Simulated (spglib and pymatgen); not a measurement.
**Nb$_{2}$(Co$_{7}$B$_{2}$)$_{3}$: a form to analyse**

Space group Fm-3m (No. 225); a = b = c = 10.4634 Å, α = β = γ = 90.00°

```csv
atom,site,symmetry,x,y,z
Nb,8c,-43m,0.2500,0.2500,0.2500
Co,4a,m-3m,0.0000,0.0000,0.0000
Co,32f,.3m,0.3838,0.3838,0.3838
Co,48h,m.m2,0.0000,0.1712,0.1712
B,24e,4m.m,0.0000,0.0000,0.2745
```

Q: Which lines does a powder of this crystal give with Mo Kα radiation (λ = 0.71073 Å)?

A: Simulated powder pattern, Mo Kα, λ = 0.71073 Å (kinematic, ideal powder, no thermal factors, no anomalous dispersion; the 30 strongest lines at most, above 1 %, up to 2θ = 45°):

| 2θ (°) | d (Å) | I/Imax (%) | hkl |
|---|---|---|---|
| 7.79 | 5.232 | 3.1 | (200) |
| 12.94 | 3.155 | 1.4 | (311) |
| 15.62 | 2.616 | 1.9 | (400) |
| 17.47 | 2.340 | 36 | (420) |
| 19.16 | 2.136 | 39 | (422) |
| 20.33 | 2.014 | 100 | (333)+(511) |
| 22.15 | 1.850 | 27 | (440) |
| 23.18 | 1.769 | 28 | (531) |
| 23.52 | 1.744 | 7.4 | (600)+(442) |
| 24.81 | 1.654 | 4.4 | (620) |
| 25.74 | 1.596 | 2.1 | (533) |
| 26.04 | 1.577 | 12 | (622) |
| 31.53 | 1.308 | 5.0 | (800) |
| 32.53 | 1.269 | 12 | (644)+(820) |
| 33.50 | 1.233 | 30 | (660)+(822) |
| 34.21 | 1.208 | 13 | (751)+(555) |
| 34.44 | 1.200 | 1.3 | (662) |
| 35.37 | 1.170 | 3.5 | (840) |
| 36.05 | 1.149 | 6.9 | (911)+(753) |
| 37.16 | 1.115 | 1.7 | (664) |
| 37.81 | 1.097 | 3.3 | (931) |
| 38.87 | 1.068 | 17 | (844) |
| 39.50 | 1.052 | 8.4 | (933)+(771) |
| 39.71 | 1.046 | 3.2 | (860)+(10 0 0) |
| 41.34 | 1.007 | 1.6 | (666)+(10 2 2) |
| 42.72 | 0.976 | 2.0 | (953) |
| 42.91 | 0.972 | 5.1 | (10 4 0)+(864) |
| 43.68 | 0.955 | 3.5 | (10 4 2) |
| 44.25 | 0.943 | 2.5 | (11 1 1)+(775) |

The structure is the DFT-relaxed one (GGA, GGA+U or r2SCAN) of Materials Project entry mp-1192832. Worked out with spglib and pymatgen to 0.01 Å.
